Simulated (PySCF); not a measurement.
PySCF input file for Mg₄, SMILES [Mg]12[Mg]3[Mg]2[Mg]31 (connectivity only; charge and spin as stated), neutral, multiplicity 1, KT2/pcSseg-2. Geometry optimised at PBE0-D3(BJ)/def2-TZVP.

```python
import numpy as np
from pyscf import gto, scf, dft
from pyscf.prop.nmr import rks as nmr

mol = gto.M(
    atom='''
    Mg    1.09014890    1.09014890    1.09014890
    Mg   -1.09014890    1.09014890   -1.09014890
    Mg   -1.09014890   -1.09014890    1.09014890
    Mg    1.09014890   -1.09014890   -1.09014890
    ''',
    basis='pcSseg-2',
    charge=0,
    spin=0,
    max_memory=1600,
    verbose=3,
)
mf = dft.RKS(mol, xc='kt2')
mf.grids.level = 3
mf.conv_tol = 1e-10
mf.max_cycle = 100
mf.kernel()
n = nmr.NMR(mf)
n.verbose = 2
n.max_cycle_cphf = 60
sigma = n.kernel()
print('atom   isotropic/ppm   span/ppm')
for i, s in enumerate(sigma):
    w = np.linalg.eigvalsh((s + s.T) / 2)
    print(f'{mol.atom_symbol(i):2s}{i + 1:3d} {w.mean():14.3f} {w[2] - w[0]:11.3f}')
```

Output:

```
converged SCF energy = -808.378422933383
atom   isotropic/ppm   span/ppm
Mg  1        708.645      32.583
Mg  2        708.645      32.583
Mg  3        708.645      32.583
Mg  4        708.645      32.583
```

Self-consistency was reached.

Cost: roughly 10 core-seconds.
